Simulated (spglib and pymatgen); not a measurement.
```cif
data_Cl20Nd12S8
_chemical_formula_sum 'Nd12 S8 Cl20'
_space_group_name_H-M_alt 'P21/c'
_space_group_IT_number 14
_space_group_name_Hall '-P 2ybc'
_cell_length_a 21.97745
_cell_length_b 6.59487
_cell_length_c 7.08341
_cell_angle_alpha 90.000
_cell_angle_beta 97.804
_cell_angle_gamma 90.000
loop_
_atom_site_label
_atom_site_type_symbol
_atom_site_symmetry_multiplicity
_atom_site_Wyckoff_symbol
_atom_site_fract_x
_atom_site_fract_y
_atom_site_fract_z
_atom_site_occupancy
Nd1 Nd 4 e 0.09950 0.54460 0.16320 1
Nd2 Nd 4 e 0.59600 0.04460 0.20500 1
Nd3 Nd 4 e 0.25100 0.95620 0.14230 1
S1 S 4 e 0.82650 0.31120 0.09810 1
S2 S 4 e 0.66810 0.31170 0.03350 1
Cl1 Cl 4 e 0.51210 0.27090 0.39690 1
Cl2 Cl 4 e 0.24610 0.36260 0.27460 1
Cl3 Cl 4 e 0.11960 0.15410 0.02030 1
Cl4 Cl 4 e 0.01820 0.81940 0.34160 1
Cl5 Cl 4 e 0.37410 0.16890 0.11910 1
```

Q: List the strongest reflections for Cu Kα radiation (λ = 1.54184 Å).

A: Simulated powder pattern, Cu Kα, λ = 1.54184 Å (kinematic, ideal powder, no thermal factors, no anomalous dispersion; the 30 strongest lines at most, above 1 %, up to 2θ = 90°):

| 2θ (°) | I/Imax (%) | hkl |
|---|---|---|
| 14.03 | 17 | (110) |
| 18.53 | 28 | (-1 1 1) |
| 21.20 | 100 | (-3 1 1) |
| 23.13 | 97 | (311) |
| 23.53 | 12 | (-4 1 1) |
| 24.53 | 36 | (600) |
| 25.15 | 13 | (-1 0 2) |
| 25.38 | 12 | (002) |
| 26.31 | 14 | (-5 1 1) |
| 27.04 | 15 | (020) |
| 31.54 | 16 | (221) |
| 32.77 | 12 | (312) |
| 32.81 | 14 | (-7 1 1) |
| 32.91 | 19 | (800) |
| 33.40 | 33 | (-4 2 1) |
| 35.12 | 12 | (421) |
| 35.89 | 14 | (-7 0 2) |
| 36.83 | 49 | (620) |
| 37.26 | 13 | (-1 2 2) |
| 37.43 | 13 | (022) |
| 38.01 | 19 | (602) |
| 39.03 | 13 | (-8 0 2) |
| 39.13 | 11 | (222) |
| 39.56 | 14 | (-4 2 2) |
| 40.60 | 34 | (-1 1 3) |
| 42.88 | 12 | (213) |
| 43.41 | 24 | (911) |
| 45.49 | 20 | (331) |
| 48.62 | 12 | (513) |
| 50.86 | 12 | (730) |

Coordinates from mp-556023 of the Materials Project (computed, not measured). By spglib and pymatgen, symprec 0.01 Å.
